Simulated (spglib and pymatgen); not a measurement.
The cell below is in an arbitrary setting: basis, origin, orientation and order of atoms are not standard.

```cif
data_Cu4MgSn
_chemical_formula_sum 'Cu4 Mg1 Sn1'
_space_group_name_H-M_alt 'P 1'
_space_group_IT_number 1
_cell_length_a 4.93833
_cell_length_b 6.98386
_cell_length_c 4.93833
_cell_angle_alpha 45.000
_cell_angle_beta 60.000
_cell_angle_gamma 90.000
loop_
_space_group_symop_operation_xyz
  'x, y, z'
loop_
_atom_site_label
_atom_site_type_symbol
_atom_site_fract_x
_atom_site_fract_y
_atom_site_fract_z
_atom_site_occupancy
Cu1 Cu 0.13615 0.57768 0.42783 1
Cu2 Cu 0.63415 0.07568 0.43183 1
Cu3 Cu 0.63415 0.07568 0.92983 1
Cu4 Cu 0.13615 0.07568 0.92983 1
Mg1 Mg 0.88515 0.70118 0.92983 1
Sn1 Sn 0.38515 0.45118 0.92983 1
```

Question: What is the symmetry of this crystal? Give space group, standard cell and sites.

Answer: Cubic, point group -43m, Pearson symbol cF24; the primitive cell holds 6 atoms. Sites, in one of the equivalent choices of origin:

Space group F-43m (No. 216); a = 6.984 Å, b = 6.984 Å, c = 6.984 Å, α = 90.00°, β = 90.00°, γ = 90.00°

```
atom  site  symmetry       x       y       z
----  ----  --------  ------  ------  ------
Mg      4d      -43m  0.7500  0.7500  0.7500
Cu     16e       .3m  0.3755  0.3755  0.3755
Sn      4a      -43m  0.0000  0.0000  0.0000
```

The structure is the DFT-relaxed one (GGA, GGA+U or r2SCAN) of Materials Project entry mp-3676. Worked out with spglib and pymatgen to 0.01 Å.
